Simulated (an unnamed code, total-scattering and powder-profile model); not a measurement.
**Two scans of Cs2SrSi2**

Space group I4/mmm (no. 139), a = 4.8001 Å, c = 15.5975 Å.

| site | atom | x | y | z |
| --- | --- | --- | --- | --- |
| 4d | Cs | 1/2 | 0 | 1/4 |
| 2a | Sr | 0 | 0 | 0 |
| 4e | Si | 1/2 | 1/2 | 0.0720 |

A made-up structure: cell and coordinates come from a PBEsol relaxation of a made-up starting structure.

Simulated profile: kinematic lines, pseudo-Voigt shape with a Gaussian part from the instrument and a Lorentzian part 0.9λ/(D cos θ) + 4ε tan θ from the sample; no absorption or asymmetry.

Set-up: Co Kα1+Kα2 X-rays, λ = 1.789 Å (Kα1); 5° to 60° in steps of 0.013°; instrument width H² = U tan²θ + V tan θ + W with U = 0.0236, V = -0.00183, W = 0.00864 deg²; strongest peak 10000 counts, Poisson noise, background 0.5 % of it at low angle.

Reference scan (large, strain-free, randomly oriented crystallites), peaks as picked:

```
2θ (°)  height  FWHM (°)
13.180    35.7     0.102
22.506     2.3     0.130
26.541    39.1     0.121
29.414     5.7     0.130
30.576     5.7     0.136
33.418   100.0     0.137
40.009     5.7     0.159
40.266     4.4     0.123
40.907    11.8     0.152
43.773    22.1     0.166
45.909     4.3     0.167
49.754     0.5     0.193
51.378    13.1     0.191
51.913    16.4     0.185
52.545     3.0     0.190
53.598     1.7     0.131
54.624     2.8     0.184
```

Second sample, same set-up:

```
2θ (°)  height  FWHM (°)
13.134    36.8     0.098
22.448     2.9     0.097
26.489    39.3     0.119
29.356     6.0     0.118
30.529     5.8     0.128
33.371   100.0     0.137
39.955     5.7     0.168
40.222     4.5     0.129
40.862    11.5     0.164
43.728    22.6     0.161
45.871     4.2     0.175
49.700     0.5     0.201
51.325    13.3     0.181
51.868    16.2     0.190
52.482     2.8     0.181
53.558     1.5     0.206
54.589     2.7     0.192
```

Picked widths are read at half the prominence, so those of peaks with close neighbours or at the end of the range are artefacts.

With this source every line has a Kα2 partner of half the height 0.246° tan θ higher; where the pair is resolved both are picked and the widths read narrow. Widths of the Kα1 components of isolated lines, as a doublet fit would give them without noise (reference, second sample): 002 0.093° and 0.093°, 101 0.096° and 0.096°, 004 0.098° and 0.098°, 103 0.099° and 0.099°, 110 0.100° and 0.100°, 112 0.101° and 0.101°, 114 0.106° and 0.106°, 200 0.108° and 0.108°, 202 0.110° and 0.110°, 116 0.115° and 0.115°, 204 0.116° and 0.116°, 107 0.116° and 0.116°.

Q: Name the cause of the difference and estimate its size.

Widths and heights agree; positions don't:

| hkl | 2θ ref (°) | shift (°) | shift / cos θ |
| --- | --- | --- | --- |
| 002 | 13.180 | -0.046 | -0.046 |
| 101 | 22.506 | -0.059 | -0.060 |
| 004 | 26.541 | -0.051 | -0.053 |
| 103 | 29.414 | -0.058 | -0.060 |
| 110 | 30.576 | -0.048 | -0.049 |
| 112 | 33.418 | -0.047 | -0.049 |
| 114 | 40.907 | -0.045 | -0.048 |
| 200 | 43.773 | -0.045 | -0.048 |
| 202 | 45.909 | -0.038 | -0.041 |
| 116 | 51.378 | -0.053 | -0.059 |
| 204 | 51.913 | -0.045 | -0.050 |
| 107 | 52.545 | -0.063 | -0.070 |
| 008 | 54.624 | -0.036 | -0.040 |

A zero error is the same at all angles, a displaced sample goes as −2s cos θ/R and a changed cell grows as tan θ.

The simulation used sample displaced by +0.1 mm (radius 240 mm).

Run time: 43 s on 4 threads of Arm Neoverse V1, shared host (unnamed code, cell relaxation, PBEsol, Cs2SrSi2, 5 atoms, k-mesh 7×7×7, cutoff 420 eV).

[Logs are printed without paths, hosts, clocks, repeated set-up lines and the standing remarks that a program may print on its own settings, such as how far it seeks lower states.]

[A formula made up here can match a known compound.]
